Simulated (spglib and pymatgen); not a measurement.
**ScTaN2: a form to analyse**

```
CELL_PARAMETERS angstrom
      3.06307     0.00000     0.00000
     -1.53153     2.65270     0.00000
      0.00000     0.00000    10.62310
ATOMIC_POSITIONS crystal
  Sc 0.00000 0.00000 0.50000
  Sc 0.00000 0.00000 0.00000
  Ta 0.66667 0.33333 0.75000
  Ta 0.33333 0.66667 0.25000
  N  0.66667 0.33333 0.12426
  N  0.33333 0.66667 0.87574
  N  0.33333 0.66667 0.62426
  N  0.66667 0.33333 0.37574
```

Task: Give the reciprocal lattice vectors (with 2π) and the volume of the Brillouin zone.

Result: rows in 1/Å:
```
2.0513  1.1843  0.0000
0.0000  2.3686  0.0000
0.0000  0.0000  0.5915
```

Zone volume 2.874 Å⁻³.

Task: Reduce the Γ-centred 16×16×4 Monkhorst–Pack mesh by symmetry and time reversal: how many points are left?

Result: 90 of 1024.

The structure is the DFT-relaxed one (GGA, GGA+U or r2SCAN) of Materials Project entry mp-1208952. Worked out with spglib and pymatgen to 0.01 Å.
